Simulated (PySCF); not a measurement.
Gas-phase reaction: 3 HCl + 4 GeF2 → GeHCl3 + 2 GeF3 + GeH2F2

Method: PySCF energies plus ideal-gas RRHO corrections (1 bar). † marks an energy on the PBE0/def2-TZVP geometry and frequencies; other levels use their own. MP2 and CCSD(T) freeze the core. 6-31G* has spherical d functions here. Open shells (unrestricted): GeF3 (multiplicity 2); the rest are closed-shell singlets. B3LYP is the form with VWN-RPA correlation. Ge: all electrons, no relativistic terms. GeF3, GeH2F2: computed as isolated molecules; such fragments, hydroxides, amides, oligomers or adducts are transient or little studied in the gas. MP2 isn't extrapolated to the basis-set limit. CCSD(T) isn't extrapolated to the basis-set limit.

```csv
level,"ΔH°(298 K), kJ"
B3LYP/6-31G*,___
B3LYP/def2-TZVP†,___
BLYP/def2-TZVP†,95
CCSD(T)/def2-TZVPP†,___
M06-2X/def2-TZVP†,-131
MP2/def2-TZVPP†,___
LDA/def2-TZVP†,-86
ωB97M-V/def2-TZVP†,-25
```

### Question
What belongs in the gaps?

### Answer

- B3LYP/6-31G*, ΔH°(298 K), kJ: 1
- B3LYP/def2-TZVP†, ΔH°(298 K), kJ: 29
- CCSD(T)/def2-TZVPP†, ΔH°(298 K), kJ: -81
- MP2/def2-TZVPP†, ΔH°(298 K), kJ: -121
